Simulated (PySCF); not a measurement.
Gas-phase reaction: 2 SiF2 + F2 ⇌ 2 SiF3

Method: PySCF energies plus ideal-gas RRHO corrections (1 bar). 'Table' is the NASA 1993 thermochemical table (part measured, part estimated). After a fit of one offset per element over all species, the range-separated, M06-2X, PBE0/def2-QZVP and CCSD(T)/def2-TZVPP enthalpies, where run, lie to one side of the table for SiF2 (-43 kJ/mol), SiF3 (+99 kJ/mol): a fault of the table's entry, another state or a shared error of the levels is possible; this was not checked at source. † marks an energy on the PBE0/def2-TZVP geometry and frequencies. MP2 freezes the core. Open shells (unrestricted): SiF3 (multiplicity 2); the rest are closed-shell singlets. For this reaction the table lies outside the span of B3LYP, CCSD(T), M06-2X, MP2, PBE0, r2SCAN, ωB97M-V, ωB97X-V in their largest bases here; which side is off was not settled. MP2 isn't extrapolated to the basis-set limit. The table's entry may be an old estimate for SiF2, SiF3 (not checked at source).

MP2/def2-TZVPP† gives ΔH°(298 K) = -788.4 kJ.

Problem. What does BLYP/def2-TZVP† give, and where does the table lie?

Solution. BLYP/def2-TZVP†: -655.4 kJ. Table: -995.0 kJ.
